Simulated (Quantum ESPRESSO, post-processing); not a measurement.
# Complex bands of KBeBr3 (cubic perovskite type) under compression and tension, part 2 of 2

How does squeezing or stretching KBeBr3 (cubic perovskite type) change its quality as a tunnel barrier?

Quantum ESPRESSO 7.5; plane-wave DFT, PBE, GBRV ultrasoft pseudopotentials.

So far. Step 6 (SCF with pw.x, a = 5.003 Å): The run needed 9 iterations to bring the estimated error under 1e-09 Ry.

The structure was built from a prototype and need not be the compound's stable phase.

### 9. Complex band structure, a = 5.153 Å (continued)

K across = (0, 0) in the cell's reciprocal vectors; values within 0.0025 1/Å of each other count once, columns are sorted by size at each energy, a dash where no further value was kept. Im kz of the slowest decaying states against energy, zero at the highest filled level of the SCF mesh:

| energy (eV) | decay 1 (Å⁻¹) | decay 2 (Å⁻¹) | decay 3 (Å⁻¹) |
| --- | --- | --- | --- |
| -0.92 | 0.512 | 0.556 | 1.05 |
| -0.69 | 0.284 | 0.443 | 0.541 |
| -0.46 | 0.084 | 0.195 | 0.369 |
| -0.23 | 0.131 | 0.298 | 0.419 |
| 0.00 | 0.149 | 0.355 | 0.452 |
| 0.23 | 0.148 | 0.393 | 0.476 |
| 0.46 | 0.13 | 0.423 | 0.475 |
| 0.69 | 0.087 | 0.445 | 0.464 |
| 0.92 | 0.455 | 0.463 | 0.513 |
| 1.15 | 0.445 | 0.476 | 0.518 |
| 1.38 | 0.436 | 0.487 | 0.521 |
| 1.61 | 0.426 | 0.495 | 0.521 |
| 1.84 | 0.416 | 0.5 | 0.52 |
| 2.07 | 0.404 | 0.504 | 0.516 |
| 2.30 | 0.391 | 0.505 | 0.511 |
| 2.76 | 0.359 | 0.496 | 0.503 |
| 2.99 | 0.339 | 0.487 | 0.5 |
| 3.22 | 0.317 | 0.476 | 0.494 |
| 3.45 | 0.291 | 0.463 | 0.488 |
| 3.68 | 0.044 | 0.26 | 0.448 |
| 3.91 | 0.065 | 0.221 | 0.432 |
| 4.14 | 0.071 | 0.17 | 0.414 |
| 4.37 | 0.066 | 0.086 | 0.394 |
| 4.60 | 0.048 | 0.371 | 0.43 |
| 4.83 | 0.345 | 0.412 | 0.474 |
| 5.06 | 0.316 | 0.392 | 0.43 |
| 5.29 | 0.281 | 0.37 | 0.381 |
| 5.52 | 0.239 | 0.322 | 0.344 |
| 5.75 | 0.011 | 0.184 | 0.248 |
| 5.98 | 0.018 | 0.098 | 0.13 |

### 10. SCF with pw.x, a = 5.304 Å

a4.scf.in reads:

```
&control
  prefix = 'a4.scf'
  outdir = './out'
  pseudo_dir = './pseudo'
  calculation = 'scf'
  tprnfor = .true.
/
&system
  ibrav = 0
  nat = 5
  ntyp = 3
  ecutwfc = 40
  ecutrho = 200
  occupations = 'fixed'
  nbnd = 21
/
&electrons
  conv_thr = 1e-09
  mixing_beta = 0.6
  electron_maxstep = 120
/
ATOMIC_SPECIES
  K   39.0983  k_pbe_v1.4.uspp.F.UPF
  Br  79.9040  br_pbe_v1.4.uspp.F.UPF
  Be  9.0122  be_pbe_v1.4.uspp.F.UPF
CELL_PARAMETERS angstrom
  5.30400000000000 0.00000000000000 0.00000000000000
  0.00000000000000 5.30400000000000 0.00000000000000
  0.00000000000000 0.00000000000000 5.30400000000000
ATOMIC_POSITIONS crystal
  K   0.000000000000 0.000000000000 0.000000000000
  Br  0.500000000000 0.500000000000 0.000000000000
  Be  0.500000000000 0.500000000000 0.500000000000
  Br  0.500000000000 0.000000000000 0.500000000000
  Br  0.000000000000 0.500000000000 0.500000000000
K_POINTS automatic
  6 6 6 0 0 0
```

Command:

```
$ OMP_NUM_THREADS=1 mpirun -n 4 pw.x -nk 4 -in a4.scf.in > a4.scf.out
```

It took 7.3 s on 4 MPI ranks of AMD EPYC 9R45, shared host; peak memory 0.49 GiB; 29 s of CPU time.

This step gave:

- free energy: -3076.6156 eV
- valence top, on the run's zero: 2.084 eV
- conduction bottom, on the run's zero: 2.741 eV
- gap by band count: 0.6573 eV

### 11. Complex band structure, a = 5.304 Å

a4.cbs.in reads:

```
&inputcond
  outdir = './out'
  prefixl = 'a4.scf'
  band_file = 'a4.cbs'
  ikind = 0
  ewind = 4.0
  epsproj = 1e-05
  nz1 = 7
  energy0 = 5.98
  denergy = -0.23
/
3
  0.00000000 0.00000000 1.00000000
  0.50000000 0.00000000 1.00000000
  0.50000000 0.50000000 1.00000000
31
```

Command:

```
$ OMP_NUM_THREADS=1 mpirun -n 4 pwcond.x -in a4.cbs.in > a4.cbs.out
```

Elapsed: 3.8 min, on 4 MPI ranks; peak memory 0.49 GiB.

Read from the output:

```
peak of the smallest κ at the zone centre : 0.131 Å⁻¹
peak of the smallest κ at (1/2, 0)        : 0.483 Å⁻¹
peak of the smallest κ at (1/2, 1/2)      : 0.275 Å⁻¹
```

K across = (0, 0) in the cell's reciprocal vectors; values within 0.0025 1/Å of each other count once, columns are sorted by size at each energy, a dash where no further value was kept. The Im kz of the slowest decaying states by energy, zero at the highest filled level of the SCF mesh:

| energy (eV) | decay 1 (Å⁻¹) | decay 2 (Å⁻¹) | decay 3 (Å⁻¹) |
| --- | --- | --- | --- |
| -0.92 | 0.545 | 0.664 | 1.06 |
| -0.69 | 0.212 | 0.272 | 0.296 |
| -0.46 | 0.057 | 0.149 | 0.349 |
| -0.23 | 0.115 | 0.291 | 0.416 |
| 0.00 | 0.131 | 0.357 | 0.458 |
| 0.23 | 0.125 | 0.401 | 0.486 |
| 0.46 | 0.095 | 0.434 | 0.483 |
| 0.69 | 0.459 | 0.475 | 0.52 |
| 0.92 | 0.467 | 0.479 | 0.53 |
| 1.15 | 0.458 | 0.494 | 0.537 |
| 1.38 | 0.449 | 0.506 | 0.54 |
| 1.61 | 0.439 | 0.515 | 0.541 |
| 1.84 | 0.428 | 0.522 | 0.54 |
| 2.07 | 0.416 | 0.527 | 0.537 |
| 2.30 | 0.402 | 0.529 | 0.532 |
| 2.53 | 0.386 | 0.526 | 0.53 |
| 2.76 | 0.367 | 0.518 | 0.529 |
| 2.99 | 0.346 | 0.509 | 0.526 |
| 3.22 | 0.018 | 0.321 | 0.498 |
| 3.45 | 0.067 | 0.292 | 0.486 |
| 3.68 | 0.084 | 0.258 | 0.472 |
| 3.91 | 0.089 | 0.214 | 0.456 |
| 4.14 | 0.085 | 0.154 | 0.439 |
| 4.37 | 0.072 | 0.419 | 0.477 |
| 4.60 | 0.041 | 0.398 | 0.462 |
| 4.83 | 0.373 | 0.446 | 0.506 |
| 5.06 | 0.345 | 0.428 | 0.466 |
| 5.29 | 0.313 | 0.407 | 0.421 |
| 5.52 | 0.275 | 0.369 | 0.382 |
| 5.75 | 0.02 | 0.228 | 0.306 |
| 5.98 | 0.164 | 0.221 | 0.321 |

### 12. The series side by side

Energy, gap and decay by lattice constant:

| a (Å) | energy over the lowest (eV a cell) | gap on the mesh (eV) | slowest κ at mid-gap (1/Å) | at k across | peak of κ at the zone centre (1/Å) |
| --- | --- | --- | --- | --- | --- |
| 4.703 | 0.610 | 1.19 | 0.195 | the zone centre | 0.211 |
| 4.853 | 0.154 | 1.12 | 0.175 | the zone centre | 0.191 |
| 5.003 | 0.000 | 0.99 | 0.155 | the zone centre | 0.170 |
| 5.153 | 0.069 | 0.83 | 0.134 | the zone centre | 0.149 |
| 5.304 | 0.302 | 0.66 | 0.112 | the zone centre | 0.131 |

### 13. Worked from the printed numbers

Through 10 Å of barrier T ∝ exp(−2κd) is exp(−20 × 0.195) = 0.02 at a = 4.703 Å and exp(−20 × 0.112) = 0.11 at 5.304 Å, interfaces aside.

### 14. Summary of results

```
lattice constant of least energy              : 5.025 Å
at a = 4.703 Å: gap, slowest decay at mid-gap : 1.19 eV, 0.195 1/Å
at a = 4.853 Å: gap, slowest decay at mid-gap : 1.12 eV, 0.175 1/Å
at a = 5.003 Å: gap, slowest decay at mid-gap : 0.99 eV, 0.155 1/Å
at a = 5.153 Å: gap, slowest decay at mid-gap : 0.83 eV, 0.134 1/Å
at a = 5.304 Å: gap, slowest decay at mid-gap : 0.66 eV, 0.112 1/Å
```

**Reading.** At a = 5.003 Å, the point nearest the energy minimum, the gap is 0.99 eV and the slowest state decays with κ = 0.155 1/Å at mid-gap (PBE, GBRV ultrasoft). A third-order Birch-Murnaghan fit puts the least energy at a = 5.025 Å. As the lattice grows from 4.70 to 5.30 Å the gap falls (1.19 to 0.66 eV) and the slowest decay at mid-gap falls (0.195 to 0.112 1/Å). Of the three points across the current, the slowest decay belongs to the zone centre throughout. In a two-band model κ at mid-gap is 0.5123 √(m* E_g/4) with m* in electron masses; the values here ask for m* of 0.29 to 0.49, while κ/E_g runs from 0.156 to 0.171 1/(Å eV). κ at mid-gap is interpolated between grid points. Where the gap is indirect this mass is a fitting number, not a band mass. The cubic structure is imposed; its stability was not tested, and many such compounds tilt or take other structures. Only three points across the current were solved, and the gap is that of the SCF mesh. A semilocal gap is too small, and so are decay constants deep inside it. Spin-orbit coupling is left out; depending on the atoms that carry the levels of interest, it can split and shift them by tens to hundreds of meV.

[Logs are printed without paths, hosts, clocks, repeated set-up lines and the standing remarks that a program may print on its own settings, such as how far it seeks lower states.]

[Hosts, paths, dates, database ids (printed as entryN), source tags and the programs' standing remarks are cut or masked in the printed files.]

[Maps of the electrostatic potential energy from the unnamed code leave out the sawtooth potential of an applied field or a dipole correction, so their vacuum need not be flat; planar profiles and work functions include it.]
